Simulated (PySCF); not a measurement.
Gas-phase reaction: 2 B + BF₃ + 3 H₂ = 3 BH₂F

Method: PySCF energies plus ideal-gas RRHO corrections (1 bar). † marks an energy on the PBE0/def2-TZVP geometry and frequencies; other levels use their own. CCSD(T) freezes the core. 6-31G* has spherical d functions here. Open shells (unrestricted): B (multiplicity 2, electronic degeneracy 6); the rest are closed-shell singlets. Spin-orbit splitting is ignored; it lowers the true energy and changes the entropy of B. B3LYP is the form with VWN-RPA correlation. BH₂F: computed as isolated molecules; such fragments, hydroxides, amides, oligomers or adducts are transient or little studied in the gas. CCSD(T) isn't extrapolated to the basis-set limit; its ΔH°(298 K) is -922.0 kJ in def2-SVP and -906.9 kJ in def2-TZVPP. The harmonic model lacks anharmonicity and excited electronic states, which grow with temperature; levels with a mode under 35 cm⁻¹ are left out.

ΔH° and ΔS° at 298 K: B3LYP/6-31G* -982 kJ, -285 J/K; B3LYP/def2-TZVP† -960 kJ, -285 J/K; CCSD(T)/def2-TZVPP† -907 kJ, -285 J/K; HF/6-31G* -853 kJ, -284 J/K; M06-2X/def2-TZVP† -961 kJ, -285 J/K.

Question: With the heat capacities included, give log10 K (1 bar) at 600, 800, 1400, 2000, 2500 K from B3LYP/6-31G*, B3LYP/def2-TZVP†, CCSD(T)/def2-TZVPP†, HF/6-31G*, M06-2X/def2-TZVP†.

Answer: 
| T (K) | B3LYP/6-31G* | B3LYP/def2-TZVP† | CCSD(T)/def2-TZVPP† | HF/6-31G* | M06-2X/def2-TZVP† |
|---|---|---|---|---|---|
| 600 | 70.0 | 68.1 | 63.5 | 58.8 | 68.2 |
| 800 | 48.2 | 46.8 | 43.3 | 39.8 | 46.8 |
| 1400 | 20.0 | 19.2 | 17.2 | 15.1 | 19.2 |
| 2000 | 8.7 | 8.2 | 6.8 | 5.3 | 8.2 |
| 2500 | 3.5 | 3.1 | 2.0 | 0.7 | 3.1 |
